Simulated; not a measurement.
# ZrSe2 (1T monolayer): converging the G0W0 gap

How do accuracy and time trade against each other in G0W0 on ZrSe2 (1T monolayer)?

Program: an electronic-structure code. Level of theory: G0W0 on PBE, plane waves, PAW; PAW set soft_1. Results are calculated unless marked as measured.

### 1. The structure

The cell holds 3 atoms: 1 Zr and 2 Se. Its edges and angles: a = 3.764 Å, b = 3.764 Å, c = 29.600 Å, α = 90.0°, β = 90.0°, γ = 120.0°. Vacuum lies along c.

The structure was relaxed with PBE-D3(BJ). The runs that relaxed it are not among those shown. The Coulomb interaction is cut off across the vacuum.

### 2. 216 empty bands, screening to 41 eV

G0W0 replaces the xc potential by the self-energy, built once from these orbitals. Only a window of levels is corrected, while the sums run over the empty bands that the input names. This step takes PAW set soft_1 files.

The input, input.yaml:

```yaml
crystal:
  lattice:
    - [3.7636557258, 0.0, 0.0]
    - [-1.8818278629, 3.2594214697, 0.0]
    - [0.0, 0.0, 29.6]
  atoms:
    - { symbol: Zr, position: [0.0, 0.0, 0.5] }
    - { symbol: Se, position: [0.3333333333, 0.6666666667, 0.5536516148] }
    - { symbol: Se, position: [0.6666666667, 0.3333333333, 0.4463483852] }
  periodic: [true, true, false]
kpoints:
  mp_grid: { grid: [6, 6, 1] }
hamiltonian:
  xc: pbe
  pseudopotentials: { kind: paw, paw: { folder: soft_1 } }
scf:
  occupations: { method: fixed }
gw:
  n_empty_bands: 216
  ecut_chi: 41
  qp_bands: [v2, c2]
  qp_kpoints: band_edges
  screening: { model: contour_deformation }
```

On the command line:

```bash
dft run input.yaml --threads 4 --pin off --max-ram 17510MiB --backend cpu --events-out ev --progress --plain --runs-dir out
```

Numbers of over 12 decimals in the logs are rounded to 6 here.

Log:

```text
Engine: dft, aarch64-unknown-linux-gnu
Pseudopotentials: kind: paw
Pseudopotential: Zr, paw, valence charge 12, recommended cutoff 420 eV (normal), soft_1/Zr.paw
Pseudopotential: Se, paw, valence charge 16, recommended cutoff 420 eV (normal), soft_1/Se.paw
Functional definition: PBE
  parameter kappa = 0.804
  parameter beta = 0.066725
  exchange = pbe_x(kappa = kappa, mu = beta*pi^2/3)
  correlation = pbe_c(beta = beta)
Crystal: 3 atoms, lattice volume = 363.113 Å³
Basis set: ecut = 420 eV, 7131 PW (Γ)
Bands: 27, of which v1, the nominal top of the filled ones, is band 22 counted from 1 (21 counted from 0)
Symmetry: 12 space group operations
Space group: P-3m1 (ITA 164), of the structure as read, at distance tolerance 7.1e-5 Å
k-points: 7 of 36
Non-local potential: Zr, projectors of the file, l = 0: 3, l = 1: 2, l = 2: 2, l = 3: 1
Non-local potential: Se, projectors of the file, l = 0: 2, l = 1: 2, l = 2: 3, l = 3: 1
PAW form: soft (Blöchl's): semilocal exchange-correlation on the pseudo side does not see the compensation charge
PAW one-centre angular grid: Zr, 590 points (default); XC on 64 Gauss nodes
PAW one-centre angular grid: Se, 590 points (default); XC on 64 Gauss nodes
Initial density: superposition of atomic densities (neutral atoms: chi_scale 0, normalization atom)
Initial wavefunctions: pseudopotential atomic-orbital guess
Functional: x = pbe(κ = 0.804, μ = 0.219515), c = pbe(β = 0.066725)
SCF iter   1: F=—  HF=-15126.570836 eV  |F-HF|=—  |Δ(HF+E_count)|=         —  Δρ=1.76e-2  dr2=1.74e0  ethr=3.10e-3  ⟨swp⟩=6.7  Hψ=798  notcnv=0  defer=19
preconditioner: auto → Resta (q_TF=auto, 1.919 Å⁻¹)  ε∞=1.9  [insulator: Δε(μ)=1.007 eV  Ē_g=8.386 eV  n_scr=18 (ndim 8)  ℏωp=7.8 eV  f_vac=0.761  ε∞_Penn≈1.9  vacuum switching on, ρ_ref=5.1e-3 e/Å³]
SCF iter   2: F=—  HF=-15126.121054 eV  |F-HF|=—  |Δ(HF+E_count)|=   4.50e-1  Δρ=7.39e-3  dr2=3.37e-1  ethr=3.10e-3  ⟨swp⟩=4.0  Hψ=400  notcnv=0  defer=20
SCF iter   3: F=—  HF=-15126.096905 eV  |F-HF|=—  |Δ(HF+E_count)|=   2.41e-2  Δρ=4.76e-3  dr2=1.53e-1  ethr=7.65e-4  ⟨swp⟩=3.6  Hψ=315  notcnv=0  defer=20
SCF iter   4: F=—  HF=-15126.077704 eV  |F-HF|=—  |Δ(HF+E_count)|=   1.92e-2  Δρ=1.89e-3  dr2=8.83e-3  ethr=3.48e-4  ⟨swp⟩=3.3  Hψ=314  notcnv=0  defer=21
SCF iter   5: F=—  HF=-15126.079248 eV  |F-HF|=—  |Δ(HF+E_count)|=   1.54e-3  Δρ=2.51e-4  dr2=1.55e-4  ethr=2.01e-5  ⟨swp⟩=3.3  Hψ=384  notcnv=0  defer=21
SCF iter   6: F=—  HF=-15126.079322 eV  |F-HF|=—  |Δ(HF+E_count)|=   7.36e-5  Δρ=9.30e-5  dr2=1.50e-5  ethr=3.51e-7  ⟨swp⟩=3.3  Hψ=336  notcnv=0  defer=20
SCF iter   7: F=—  HF=-15126.079335 eV  |F-HF|=—  |Δ(HF+E_count)|=   1.31e-5  Δρ=9.65e-6  dr2=7.22e-7  ethr=3.41e-8  ⟨swp⟩=3.3  Hψ=334  notcnv=0  defer=20
SCF iter   8: F=-15126.079335 eV  HF=-15126.079335 eV  |F-HF|=8.15e-10  |Δ(HF+E_count)|=   1.61e-8  Δρ=2.50e-6  dr2=2.27e-8  ethr=2.27e-10  ⟨swp⟩=16.0  Hψ=1005  notcnv=0
SCF 1 converged in 8 iterations: F = -15126.079335 eV  dr2 = 2.27e-8
  greatest PAW one-centre occupation: 1.000 electrons in one spin orbital (limit 2), on the Se atom at site 2 (counted from 0), in its partial waves of l = 2
NSCF: frozen V_eff on 7 k-points
G₀W₀ screening: q 1/7
[... further progress lines ...]
SCF converged after 8 iterations
Free energy (F): -15126.079335 eV
Harris-Foulkes:  -15126.079335 eV  (|F-HF|=8.15e-10)
Internal energy: -15126.079335 eV  (E = F + TS)
E sigma→0 (E₀):  -15126.079335 eV
Fermi energy:    -5.538261 eV
--- Per-component energies (eV) ---
  E_band       = -1522.487773
  E_kinetic    = 537.204335
  E_local      = -88078.527694  (includes V_loc(G=0)·N_el)
  E_nonlocal   = -636.263309
  E_hartree    = 43744.641369
  E_xc         = -325.814968
  E_vxc        = -364.610085  (∫ρ·V_xc dr)
  E_paw        = -7223.278968  (= ΣΔE_a)
  E_vpaw       = -469.582014  (= ΣTr[D̂ρ^β])
  E_aug_tail   = -0.000783  (compensation charges beyond the density's cutoff)
  E_ewald      = 36855.960682
  E_smearing   = -0.000000  (= −TS)
  E_closure    = 0.000000  (closes the sum)
  Σ components = -15126.079335   (vs F -15126.079335, Δ=0.00e0)
--- Band table (eV; the first three rows and the last of 7) ---
  k-point 0: bands = [... 18 lower, -8.0572, -6.7532, -5.5383, -5.5383, -4.4469, -4.4469, -3.9018, -1.0521, ... 1 higher]
  k-point 1: bands = [... 18 lower, -7.9444, -7.1724, -6.3167, -6.2181, -4.5027, -3.6889, -3.4026, -1.9485, ... 1 higher]
  k-point 2: bands = [... 18 lower, -8.2986, -7.9173, -6.7568, -6.6175, -4.9535, -3.1005, -2.8459, -1.2780, ... 1 higher]
  k-point 6: bands = [... 18 lower, -9.0228, -7.7191, -7.7191, -7.5741, -3.6658, -3.1292, -3.1292, -1.1247, ... 1 higher]
--- G₀W₀: contour deformation, 7 samples at zero and on the imaginary axis and 2 off it, 36 q-points, 216 empty bands' worth ---
  eigenvalues of the whole cell's RPA ε∞ on this k-mesh (on a slab, of 1 + 4πα/V) = 1.1705, 5.7918, 5.7918; static W/v taken at q = 0 is 0.390283
  bands read: the sum over 238 bands ends inside a degenerate multiplet in 1 slot, whose members it reads at an even weight; the widest, k=0: bands 238 to 239 (counted from 1) at 1/2 each
  gw.qp_kpoints: band_edges: 6 of 7 stored k-points solved, in 1 pass; an edge of the gap read off the rows below is read off those points alone
    valence top: of the k-points left out ik 6 came nearest to being solved in a further pass, in band 22 (counted from 1, as in the quasiparticle table): it holds the edge there only if its correction is more favourable than any solved in that band by at least 2.036 eV; those differ by 0.160 eV
    conduction bottom: of the k-points left out ik 6 came nearest to being solved in a further pass, in band 23 (counted from 1, as in the quasiparticle table): it holds the edge there only if its correction is more favourable than any solved in that band by at least 1.472 eV; those differ by 0.130 eV
    ik  band        ε_KS         Σx   Σc(E_QP)       V_xc       Z   E_QP_lin       E_QP  E_QP is
     0    21     -5.5383   -17.4394     1.7015   -15.6842  0.6976    -5.5921    -5.5919  root
     0    22     -5.5383   -17.4394     1.7015   -15.6842  0.6976    -5.5921    -5.5919  root
     0    23     -4.4469   -10.5620    -4.5966   -15.9466  0.6791    -3.5968    -3.6589  root
     0    24     -4.4469   -10.5620    -4.5966   -15.9466  0.6791    -3.5968    -3.6589  root
     1    21     -6.3167   -16.7880     2.1497   -14.4432  0.6838    -6.5143    -6.5118  root
     1    22     -6.2181   -16.7718     1.4816   -15.2306  0.6881    -6.2779    -6.2777  root
     1    23     -4.5027   -10.3045    -4.3542   -15.3876  0.6805    -3.7239    -3.7737  root
     1    24     -3.6889   -11.1090    -4.6044   -16.4785  0.6654    -2.8627    -2.9237  root
     2    21     -6.7568   -17.0707     2.3108   -14.5686  0.6712    -6.9510    -6.9481  root
     2    22     -6.6175   -17.1364     1.9841   -15.0040  0.6822    -6.7673    -6.7658  root
     2    23     -4.9535    -9.9810    -4.0180   -14.6681  0.6876    -4.2463    -4.2844  root
     2    24     -3.1005   -10.8866    -5.4171   -17.1368  0.6503    -2.1940    -2.2674  root
     3    21     -7.0944   -16.9646     2.4713   -14.2444  0.6660    -7.3481    -7.3433  root
     3    22     -6.5984   -17.3942     2.2095   -15.0008  0.6838    -6.7846    -6.7823  root
     3    23     -5.1382   -10.1441    -3.8369   -14.6393  0.6890    -4.4461    -4.4800  root
     3    24     -2.9160   -11.0351    -5.8286   -17.7474  0.6460    -1.9353    -2.0324  root
     4    21     -7.3056   -16.7831     1.9856   -14.6917  0.6644    -7.4120    -7.4114  root
     4    22     -6.4050   -17.2445     2.2268   -14.8408  0.6809    -6.5840    -6.5819  root
     4    23     -4.1657   -10.1429    -4.7303   -15.6130  0.6697    -3.3721    -3.4259  root
     4    24     -3.7791   -10.5080    -4.2039   -15.4026  0.6705    -3.0467    -3.0884  root
     5    21     -7.6340   -17.0164     2.4026   -14.4367  0.6563    -7.8136    -7.8112  root
     5    22     -7.0652   -17.1498     2.4439   -14.4921  0.6667    -7.2827    -7.2790  root
     5    23     -4.2848   -10.4125    -4.2214   -15.3225  0.6762    -3.5505    -3.5962  root
     5    24     -3.1894   -10.5236    -5.1484   -16.4599  0.6542    -2.3389    -2.4015  root
```

Elapsed: 48 s, on 4 threads of Arm Neoverse V1, shared host; peak memory 1.4 GiB.

In the SCF lines HF is the Harris–Foulkes energy and dr2 the Hartree energy of the density residual, in eV; the loop may stop once dr2 is under the threshold and the program's other checks hold. Hψ counts applications of the Hamiltonian.

This step gave:

```
bands summed                                 : 238
plane waves in the screening matrix          : 181
q-points in the mesh                         : 36
G0W0 gap on the mesh                         : 1.112 eV
k of the valence top                         : 0, 0, 0
k of the conduction bottom                   : 0, -0.5, 0
starting gap on the mesh                     : 0.4001 eV
Z at the valence top                         : 0.6976
Z at the conduction bottom                   : 0.6890
least direct G0W0 gap on the computed points : 1.933 eV
```

The gap on the mesh goes from 0.40 eV to 1.11 eV, a correction of +0.71 eV. Between the two edge states, bare exchange in place of the xc potential would open the gap by 6.25 eV, and correlation takes back 5.54 eV.

### 3. 535 empty bands, screening to 75 eV

Another rung: the empty bands reach about as high as the screening cutoff, so the two stay in balance.

Edit input.yaml of step 2 so:

```diff
@@ -17,5 +17,6 @@
   occupations: { method: fixed }
+  convergence: { dr2_threshold: 1.0e-10 }
 gw:
-  n_empty_bands: 216
-  ecut_chi: 41
+  n_empty_bands: 535
+  ecut_chi: 75.0
   qp_bands: [v2, c2]
```

Log:

```text
[...]
Crystal: 3 atoms, lattice volume = 363.113 Å³
Basis set: ecut = 420 eV, 7131 PW (Γ)
Bands: 27, of which v1, the nominal top of the filled ones, is band 22 counted from 1 (21 counted from 0)
[... 1 set-up line left out ...]
[...]
k-points: 7 of 36
[...]
SCF iter   1: F=—  HF=-15126.570836 eV  |F-HF|=—  |Δ(HF+E_count)|=         —  Δρ=1.76e-2  dr2=1.74e0  ethr=3.10e-3  ⟨swp⟩=6.7  Hψ=798  notcnv=0  defer=19
[...]
SCF iter  10: F=-15126.079335 eV  HF=-15126.079335 eV  |F-HF|=7.28e-12  |Δ(HF+E_count)|=  1.09e-10  Δρ=3.97e-8  dr2=3.07e-12  ethr=1.00e-12  ⟨swp⟩=16.3  Hψ=1025  notcnv=0
SCF 1 converged in 10 iterations: F = -15126.079335 eV  dr2 = 3.07e-12
[...]
NSCF: frozen V_eff on 7 k-points
G₀W₀ screening: q 1/7
[... further progress lines ...]
SCF converged after 10 iterations
Free energy (F): -15126.079335 eV
[...]
Internal energy: -15126.079335 eV  (E = F + TS)
E sigma→0 (E₀):  -15126.079335 eV
Fermi energy:    -5.538253 eV
[...]
--- Band table (eV; the first three rows and the last of 7) ---
  k-point 0: bands = [... 18 lower, -8.0573, -6.7532, -5.5383, -5.5383, -4.4470, -4.4470, -3.9018, -1.0521, ... 1 higher]
  k-point 1: bands = [... 18 lower, -7.9444, -7.1724, -6.3167, -6.2181, -4.5027, -3.6889, -3.4027, -1.9485, ... 1 higher]
  k-point 2: bands = [... 18 lower, -8.2986, -7.9174, -6.7568, -6.6175, -4.9535, -3.1006, -2.8459, -1.2781, ... 1 higher]
  k-point 6: bands = [... 18 lower, -9.0228, -7.7191, -7.7191, -7.5741, -3.6659, -3.1293, -3.1293, -1.1247, ... 1 higher]
[...]
0    21     -5.5383   -17.4394     1.4107   -15.6842  0.6909    -5.8905    -5.8826  root
     0    22     -5.5383   -17.4394     1.4107   -15.6842  0.6909    -5.8905    -5.8826  root
     0    23     -4.4470   -10.5621    -4.8125   -15.9466  0.6737    -3.8477    -3.8749  root
     0    24     -4.4470   -10.5621    -4.8125   -15.9466  0.6737    -3.8477    -3.8749  root
     1    21     -6.3167   -16.7880     1.9111   -14.4432  0.6773    -6.7647    -6.7503  root
     1    22     -6.2181   -16.7717     1.2200   -15.2306  0.6818    -6.5461    -6.5392  root
     1    23     -4.5027   -10.3046    -4.5648   -15.3877  0.6757    -3.9631    -3.9844  root
     1    24     -3.6889   -11.1091    -4.8402   -16.4785  0.6600    -3.1346    -3.1596  root
[...]
5    21     -7.6340   -17.0164     2.1860   -14.4367  0.6520    -8.0396    -8.0277  root
     5    22     -7.0652   -17.1498     2.2218   -14.4921  0.6606    -7.5183    -7.5010  root
     5    23     -4.2848   -10.4125    -4.4357   -15.3226  0.6707    -3.7918    -3.8104  root
     5    24     -3.1895   -10.5236    -5.3753   -16.4600  0.6481    -2.6033    -2.6284  root
```

It took 4.2 min on 4 threads; peak memory 3.6 GiB; 16 min of CPU time.

Numbers from this step:

```yaml
bands_summed: 557
plane_waves_in_the_screening_matrix: 551
q_points_in_the_mesh: 36
g0w0_gap_on_the_mesh: 1.203 eV
k_of_the_valence_top: 0, 0, 0
k_of_the_conduction_bottom: 0, -0.5, 0
starting_gap_on_the_mesh: 0.4000 eV
z_at_the_valence_top: 0.6909
z_at_the_conduction_bottom: 0.6844
least_direct_g0w0_gap_on_the_computed_points: 2.008 eV
```

Against the run with 6×6×1 mesh, 216 empty bands, screening to 41 eV, PAW set soft_1 files, the gap moves by +0.09 eV.

### 4. Convergence and cost

Times are wall times on 4 threads of Arm Neoverse V1, shared host, good to a factor of about two.

```csv
mesh,files,frequency,bands summed,cutoff (eV),start (eV),G0W0 (eV),time,host memory (GiB)
6×6×1,PAW set soft_1,contour deformation,238,41,0.400,1.112,48 s,1.4
6×6×1,PAW set soft_1,contour deformation,557,75,0.400,1.203,4.2 min,3.6
```

How the two edges are built up, in eV (the quasiparticle level is the starting level plus Σx plus Σc less Vxc):

```csv
run,edge,start,Σx,Σc,Vxc,Z,QP
238 bands,valence top,-5.54,-17.44,1.70,-15.68,0.70,-5.59
238 bands,conduction bottom,-5.14,-10.14,-3.84,-14.64,0.69,-4.48
557 bands,valence top,-5.54,-17.44,1.41,-15.68,0.69,-5.88
557 bands,conduction bottom,-5.14,-10.14,-4.04,-14.64,0.68,-4.68
```

### 5. Results

| Property | Result |
| --- | --- |
| 238 bands, 41 eV | 1.112 eV |
| 557 bands, 75 eV | 1.203 eV |
| estimated limit in bands and cutoff | 1.27 eV |
| mesh and start | 6×6×1, PBE |

**Reading.** A line in one over the bands through the two rungs gives 1.27 eV, +0.07 eV from the top rung; with two points alone it is an unchecked estimate. The rungs stand 0.16 eV (238 bands) and 0.07 eV (557 bands) from it. From 238 to 557 bands the gap moves by +0.09 eV while the time grows 5.2-fold. Σc changes by −0.29 eV at the valence top and −0.20 eV at the conduction bottom, so the levels themselves move more than the gap between them. The mesh in the plane is coarse for a sheet; gap and any exciton binding can still move on denser ones. The many-body steps are scalar-relativistic: spin-orbit coupling is not in them.

[Paths, hosts, dates, memory and timing lines, banners, echoed tables and standing remarks are left out of the program output.]

[Logs are printed without paths, hosts, clocks, repeated set-up lines and the standing remarks that a program may print on its own settings, such as how far it seeks lower states.]

[Runs of the session that timed out or met a known fault of the program may be left out.]

[Cells called generated may have been cut or substituted from an entry of the Crystallography Open Database or the Materials Project.]

[Hosts, paths, dates, database ids (printed as entryN), source tags and the programs' standing remarks are cut or masked in the printed files.]
